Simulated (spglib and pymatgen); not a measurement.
Space group I4/mmm (No. 139); a = 4.098 Å, b = 4.098 Å, c = 10.083 Å, α = 90.00°, β = 90.00°, γ = 90.00°

| atom | site | symmetry | x | y | z |
|---|---|---|---|---|---|
| Ce | 2a | 4/mmm | 0.0000 | 0.0000 | 0.0000 |
| Si | 4e | 4mm | 0.0000 | 0.0000 | 0.3756 |
| Rh | 4d | -4m2 | 0.0000 | 0.5000 | 0.2500 |

Describe the stacking of atomic layers parallel to (001) and the surface mesh of an ideal cut.

Surface mesh 4.098 Å × 4.098 Å, angle 90.0°, area 16.80 Å². The stacking repeats (up to a lateral shift) every 5.041 Å. Layers (atoms within 0.1 Å grouped), per mesh:

```tsv
layer	height (Å)	atoms	gap to next (Å)
1	0.00	Rh2	1.27
2	1.27	Si	1.25
3	2.52	Ce	1.25
4	3.77	Si	1.27
```

Structure: Materials Project mp-4090, relaxed with DFT. (spglib and pymatgen; tolerance 0.01 Å.)
